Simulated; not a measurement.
Subject: the energy of the reaction as written. Reaction: 2 Ti (hcp) + 1/2 F2 (gas) + 1/2 O2 (gas) + 1/2 N2 (gas) → cell A. Negative: the products are lower in energy.

Cell A: a stack of composition Ti2NOF on the in-plane vectors of Ti (hcp, P6₃/mmc) (0001), but not a cut of that crystal, 5 atoms, hexagonal cell of 2.94 Å (7.5 Å²), symmetry P3m1, 4.7 Å thick under 16 Å of vacuum, so it may be strained; planes from bottom to top: F | Ti | N | Ti | O, its two faces unlike (dipole correction applied); foreign atoms: F bound to 3 Ti at 2.14 Å; N bound to 6 Ti at 2.05–2.12 Å; O bound to 3 Ti at 1.96 Å; a model cell; partly filled levels (a metallic host or states in the gap) with PBE; spin state with PBE: run without spin, k-point mesh 17×17×1.
```yaml
crystal:
  lattice:
    - [2.93985, 0.00000, 0.00000]
    - [-1.46993, 2.54599, 0.00000]
    - [0.00000, 0.00000, 20.29440]
  atoms:
    - { symbol: F, position: [0.00000, 0.00000, 0.38393] }
    - { symbol: Ti, position: [0.33333, 0.66667, 0.44779] }
    - { symbol: N, position: [0.66667, 0.33333, 0.50447] }
    - { symbol: Ti, position: [0.00000, 0.00000, 0.56726] }
    - { symbol: O, position: [0.33333, 0.66667, 0.61524] }
```

Reference: Ti (hcp, P6₃/mmc), 2 atoms in the cell, a perfect crystal on lattice vectors that match the other cells'; spin state with PBE: run without spin, k-point mesh 17×17×10 on the run's own vectors.

Reference: an isolated F2 molecule (singlet) in a box of 11 × 11 × 13 Å.

Reference: an isolated O2 molecule (triplet) in a box of 11 × 11 × 13 Å.

Reference: an isolated N2 molecule (singlet) in a box of 11 × 11 × 13 Å.

Plane-wave PAW calculations with the program, its default PAW set, cutoff 420 eV, 500 eV for r2SCAN. The structures are at rest with PBE, within the held lattices; other levels are single points on them. Neutral cells; Fermi-Dirac smearing of at most 0.10 eV in the solids, energies taken to zero width. The lattices are those relaxed with PBE or held as stated, so at other levels the solids can be strained, which adds to the spread. A dispersion term (D3(BJ), or D4 for r2SCAN) was computed beside these levels and is taken off wherever the name lacks it. Nuclei at rest; no vibrational terms. The structures are the rest points that the relaxations reached, not proven lowest. Values are for these cell sizes. Cell A has symmetry P3m1 and got no random move, so less symmetric positions, which may lie lower, weren't tried.

Q: Give the value at the level r2SCAN.

A: -13.21 eV, for 2 Ti (hcp) + 1/2 F2 (gas) + 1/2 O2 (gas) + 1/2 N2 (gas) → cell A.

Q: What do the other levels give, and how wide is the spread?

A: 
| Method | value (eV) | less r2SCAN |
|---|---|---|
| PBE | -12.02 | 1.19 |

The levels span 1.19 eV, from r2SCAN (-13.21) to PBE (-12.02).
